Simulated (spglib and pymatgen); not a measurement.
```cif
data_Gd3O6Rb3
_chemical_formula_sum 'Rb3 Gd3 O6'
_space_group_name_H-M_alt 'R-3m :H'
_space_group_IT_number 166
_space_group_name_Hall '-R 3 2"'
_cell_length_a 3.54273
_cell_length_b 3.54273
_cell_length_c 19.55927
_cell_angle_alpha 90.000
_cell_angle_beta 90.000
_cell_angle_gamma 120.000
loop_
_atom_site_label
_atom_site_type_symbol
_atom_site_symmetry_multiplicity
_atom_site_Wyckoff_symbol
_atom_site_fract_x
_atom_site_fract_y
_atom_site_fract_z
_atom_site_occupancy
Rb1 Rb 3 a 0.00000 0.00000 0.00000 1
Gd1 Gd 3 b 0.00000 0.00000 0.50000 1
O1 O 6 c 0.00000 0.00000 0.22617 1
```

### Question
With the formal charges Rb +1, Gd +3, O -2, give the electrostatic site potentials and the Ewald energy per formula unit.

### Answer
Ewald energy -90.18 eV per RbGdO2 (-8701 kJ/mol). Potentials: Rb (3a) -9.94 V, Gd (3b) -29.30 V, O (6c) 20.63 V (zero of potential: the cell average). This is the point-charge term alone, without repulsion, polarisation or covalency.

Coordinates from mp-7976 of the Materials Project (computed, not measured). Analysis: spglib and pymatgen, 0.01 Å.
